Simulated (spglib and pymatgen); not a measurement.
## Sc₃Tl in P6₃/mmc

Space group P6₃/mmc (No. 194); a = 6.3911 Å, b = 6.3911 Å, c = 5.2393 Å, α = 90.00°, β = 90.00°, γ = 120.00°

| atom | site | symmetry | x | y | z |
|---|---|---|---|---|---|
| Sc | 6h | mm2 | 0.1689 | 0.3377 | 0.2500 |
| Tl | 2d | -6m2 | 0.6667 | 0.3333 | 0.2500 |

In the conventional cell, repeated periodically, the Tl atom at (0.6667, 0.3333, 0.2500) of the first cell is removed; no atom relaxes.

Problem. Which space group has the crystal after this change?

Solution. Hexagonal, point group -6m2 (order 12, from 24), Pearson symbol hP7. Geometry alone; nothing is said of energy. Sites in one of the equivalent settings:

Space group P-6m2 (No. 187); a = b = 6.391 Å, c = 5.239 Å, α = β = 90.00°, γ = 120.00°

```
atom  site  symmetry       x       y       z
----  ----  --------  ------  ------  ------
Sc      3j       mm2  0.1689  0.3377  0.0000
Sc      3k       mm2  0.3377  0.1689  0.5000
Tl      1d      -6m2  0.3333  0.6667  0.5000
```

Coordinates from mp-1186974 of the Materials Project (computed, not measured). Worked out with spglib and pymatgen to 0.01 Å.
